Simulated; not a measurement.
A user runs the unnamed code on Sc₃CuC (P1, 5 atoms in the cell) and asks whether the run is sound. The aim is a self-consistent single point with DFT, revPBE, plane waves, default PAW files made with PBE.

Input:

Input for the unnamed code:
```yaml
crystal:
  lattice:
    - [4.549860, 0.000000, 0.000000]
    - [0.000000, 4.549860, 0.000000]
    - [0.000000, 0.000000, 4.549860]
  atoms:
    - { symbol: Cu, position: [-0.002708, 0.008659, -0.011014] }
    - { symbol: C, position: [0.493320, 0.498976, 0.514000] }
    - { symbol: Sc, position: [0.011028, 0.495487, 0.506439] }
    - { symbol: Sc, position: [0.492042, 0.494593, -0.002151] }
    - { symbol: Sc, position: [0.506318, 0.002286, 0.492725] }
basis:
  ecutwfc: 60
kpoints:
  mp_grid: { grid: [7, 7, 7] }
hamiltonian:
  xc: revpbe
  pseudopotentials: { kind: paw }
scf:
  occupations: { method: cold, width: 0.02 Ry }
output:
  forces: true
  eigenvalues: true
  stress: true
```

Log, with long lists cut:

```
WARN basis.ecutwfc = 60 eV is below the records' recommended cutoff, and the density's cutoff is lower with it unless basis.ecutrho_ratio is high enough to …
   [... lines left out ...]
Bands: 34, of which v1, the nominal top of the filled ones, is band 28 counted from 1 (27 counted from 0)
Symmetry: 1 space group operations
Space group: P1 (ITA 1), of the structure as read, at distance tolerance 4.5e-5 Å
k-points: 172 of 343 (time reversal used)
PAW frozen core: Cu, regenerated for the run's functional, and the local potential with it
PAW frozen core: C, regenerated for the run's functional, and the local potential with it
PAW frozen core: Sc, regenerated for the run's functional, and the local potential with it
Initial density: superposition of atomic densities (neutral atoms: chi_scale 0, normalization atom), corrected by the library's trained network
Initial wavefunctions: pseudopotential atomic-orbital guess
Eigensolver: davidson
Functional: x = revpbe(κ = 1.245, μ = 0.2195149727645171), c = pbe(β = 0.06672455060314922)
SCF iter   1: F=—  HF=-12392.715531 eV  |F-HF|=—  |Δ(HF+E_count)|=         —  Δρ=1.67e0  dr2=1.94e3  ethr=1.77e-3  ⟨swp⟩=1.0  Hψ=17071  notcnv=0
all-band conjugate gradients solve this SCF's bands
preconditioner: auto → LDOS
SCF iter   2: F=—  HF=-10954.192832 eV  |F-HF|=—  |Δ(HF+E_count)|=    1.44e3  S|Δr|=    0.00e0  Δρ=2.00e-1  dr2=8.43e1  ethr=1.77e-3  ⟨swp⟩=8.9  Hψ=45416  notcnv=0  defer=105
   [... lines left out ...]
SCF iter  13: F=—  HF=-10908.617657 eV  |F-HF|=—  |Δ(HF+E_count)|=   1.68e-6  S|Δr|=    0.00e0  Δρ=5.08e-5  dr2=3.99e-6  ethr=2.72e-8  ⟨swp⟩=1.2  Hψ=5831  notcnv=0  defer=75
SCF iter  14: F=—  HF=-10908.617656 eV  |F-HF|=—  |Δ(HF+E_count)|=   5.54e-7  S|Δr|=    0.00e0  Δρ=7.58e-6  dr2=1.01e-7  ethr=7.13e-9  ⟨swp⟩=2.6  Hψ=9537  notcnv=0  defer=75
SCF iter  15: F=-10908.617656 eV  HF=-10908.617656 eV  |F-HF|=1.70e-8  |Δ(HF+E_count)|=   1.37e-8  S|Δr|=    0.00e0  Δρ=4.61e-6  dr2=3.43e-8  ethr=1.79e-10  ⟨swp⟩=11.9  Hψ=25750  notcnv=0
SCF 1 converged in 15 iterations: F = -10908.617656 eV  dr2 = 3.43e-8
the forces of this run sum to 2.488e-2 eV/Å along one axis, over √5 times 1.000e-2 eV/Å (the walk's relax.f_tol, or that key's default on a run that moves no …
Stability not checked (fill_not_monotonic)
Free energy (F): -10908.617656 eV
Internal energy: -10908.616836 eV  (E = F + TS)
E sigma→0 (E₀):  -10908.617383 eV
Entropy (-TS):   -0.000820 eV (-0.164 meV/atom)
Fermi energy:    18.358076 eV
   [... lines left out ...]
  atom   5  Sc     0.76322330     0.62807009     0.38066909
--- Stress (GPa, compression-positive) ---
     -171.036625       0.205829      -0.262828
        0.205829    -171.432534      -0.970125
       -0.262828      -0.970125    -170.548268
  P = ⅓ Tr σ = -171.0058 GPa (-1710.058 kbar)
  The stress holds the Pulay correction. Without it, at fixed plane waves, as pw.x and ABINIT print it: P = -3786.4965 GPa
```

Is anything amiss in this input, and did it matter?

The run is not sound. The fault is this: a cutoff meant in Ry typed as a bare number, read as eV. A bare number is read in the key's own unit, and eV, Ry (13.6 eV) and Ha (27.2 eV) lie far apart, so the setting ends up far from the one that was meant. To fix it, convert the value to the unit that the key expects. The run converged in 15 iterations without an error; against the sound input the free energy rises by 478 eV/atom, the pressure goes from -2.09 to -171.0 GPa and the largest force goes from 0.559 to 3.168 eV/Å. At a fixed set of plane waves, without the program's Pulay estimate, the pressure is -3786.50 GPa against -2.17 GPa.

An input that runs soundly differs in these lines (not the only fix; some lines may just follow from the change or write a value another way):
```diff
-basis:
-  ecutwfc: 60
```

With that input, the run converged in 8 iterations: free energy E − TS (on the zero of these files) -13298.9187 eV; Fermi level (on the code's own zero) 9.91 eV; pressure -2.09 GPa; largest force (vector length) 0.559 eV/Å (DFT, revPBE, plane waves, default PAW files made with PBE).

On the sound input: the starting cell was generated: these elements placed on a structure prototype, without a prior relaxation; it need not be a known phase or ordering of this composition. Its atoms were displaced at random. Spin polarisation is off. The unnamed code's pressure includes its estimate of the finite-basis (Pulay) stress.
